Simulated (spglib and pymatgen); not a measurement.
Space group P3₁21 (No. 152); a = 7.0142 Å, b = 7.0142 Å, c = 6.9386 Å, α = 90.00°, β = 90.00°, γ = 120.00°

| atom | site | symmetry | x | y | z |
|---|---|---|---|---|---|
| B | 3a | .2. | 0.0981 | 0.0981 | 0.0000 |
| P | 3b | .2. | 0.6000 | 0.6000 | 0.5000 |
| Pb | 3a | .2. | 0.6105 | 0.6105 | 0.0000 |
| O | 6c | 1 | 0.1390 | 0.5816 | 0.3088 |
| O | 3b | .2. | 0.0426 | 0.0426 | 0.5000 |
| O | 6c | 1 | 0.1458 | 0.3315 | 0.0380 |

All Pb atoms are moved by 0.15 Å along [100], the rest is kept.

**Question.** What space group results, and how do the sites split?

**Answer.** Monoclinic, point group 2 (order 2, from 6), Pearson symbol mS48. Sites in one of the equivalent settings:

Space group C2 (No. 5); a = 12.1490 Å, b = 7.0142 Å, c = 6.9386 Å, α = β = γ = 90.00°

```csv
atom,site,symmetry,x,y,z
B,4c,1,0.4509,0.4509,0.3333
B,2a,2,0.0000,0.0981,0.0000
P,4c,1,0.2000,0.2000,0.8333
P,2b,2,0.5000,0.1000,0.5000
Pb,4c,1,0.1947,0.1733,0.3333
Pb,2a,2,0.0000,0.5891,0.0000
O,4c,1,0.2213,0.3603,0.6912
O,4c,1,0.2092,0.6518,0.0245
O,4c,1,0.0695,0.4879,0.3578
O,2b,2,0.5000,0.5426,0.5000
O,4c,1,0.4787,0.4787,0.8333
O,4c,1,0.4271,0.2414,0.3713
O,4c,1,0.4071,0.7386,0.0380
O,4c,1,0.1657,0.0200,0.7047
```

Structure: Materials Project mp-21266, relaxed with DFT. Analysis: spglib and pymatgen, 0.01 Å.
